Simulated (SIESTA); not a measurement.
SIESTA 5.4.2, DFT, PBE, numerical atomic orbitals DZP, PseudoDojo PBE standard norm-conserving (rewritten from UPF to PSML): InSe, long cell, atoms displaced (from the phase in space group 12, mp-21405) (Se10In10), 20 atoms. Basis and mesh were picked for this test and aren't claimed converged.

```json
{
  "cell": "6.18, 6.18, 25.36 Å; 108.7, 108.7, 38.8°",
  "distance_to_the_nearest_atom": "2.59 to 2.70 Å",
  "task": "scf",
  "k mesh": "6×6×1",
  "PAO.BasisSize": "DZP",
  "PAO.EnergyShift": "0.01 Ry",
  "MeshCutoff": "300 Ry",
  "ElectronicTemperature": "300 K",
  "MaxSCFIterations": "200",
  "SCF.DM.Tolerance": "0.0001",
  "Diag.ParallelOverK": "true",
  "SolutionMethod": "diagon (default)",
  "Diag.Algorithm": "Divide-and-Conquer (default)",
  "SCF.H.Tolerance": "0.001 eV (default)",
  "SCF.Mixer.Variant": "stable (default)",
  "k-points": "22",
  "basis_orbitals": "360",
  "electrons": "290",
  "real_space_mesh": "60×60×288"
}
```

Settings of this run: SCF.Mixer.Method = Pulay, SCF.Mixer.Weight = 0.01, SCF.Mixer.History = 6, SCF.Mix = Hamiltonian, SCF.Mix.First = true; 2 ranks.

```tsv
iteration	FreeEng (eV)	dDmax	dHmax (eV)
1	-51053.784704	1.309524	5.407143
2	-51054.036117	0.003690	5.275026
3	-51058.423902	0.106272	3.112028
4	-51057.450911	0.098337	6.430485
5	-51057.383664	0.001465	6.550142
6	-51057.485040	0.007922	6.473489
7	-51059.216050	0.061276	1.253858
8	-51058.899811	0.045044	2.656052
9	-51059.289928	0.034332	0.149668
10	-51059.287070	0.003977	0.256027
11	-51059.288203	0.000875	0.232546
12	-51059.292141	0.003484	0.045082
13	-51059.292238	0.000489	0.045629
14	-51059.292269	0.000362	0.036093
15	-51059.292547	0.001208	0.041534
16	-51059.292995	0.000530	0.030648
17	-51059.293024	0.000106	0.031108
18	-51059.293254	0.000665	0.011813
19	-51059.293255	0.000007	0.011652
20	-51059.293277	0.000239	0.006924
21	-51059.293278	0.000157	0.003670
22	-51059.293278	0.000008	0.003602
23	-51059.293285	0.000238	0.002593
24	-51059.293285	0.000007	0.002478
25	-51059.293285	0.000057	0.001397
26	-51059.293285	0.000048	0.000638
```

It converged after 26 SCF iterations.

Task: The cycle is slow. Which setting should be changed?

Result: This is not unique; one that fits is SCF.Mixer.Weight = 0.25 (12 SCF iterations) or SCF.Mixer.Weight = 0.5 (13 SCF iterations), all else kept. The other changes of this size gave: SCF.Mixer.Weight = 0.02 (22). The first change moves the result by: energy equal as printed, forces (largest component) 0.21 meV/Å, pressure under 0.001 GPa. Counts are of single runs.
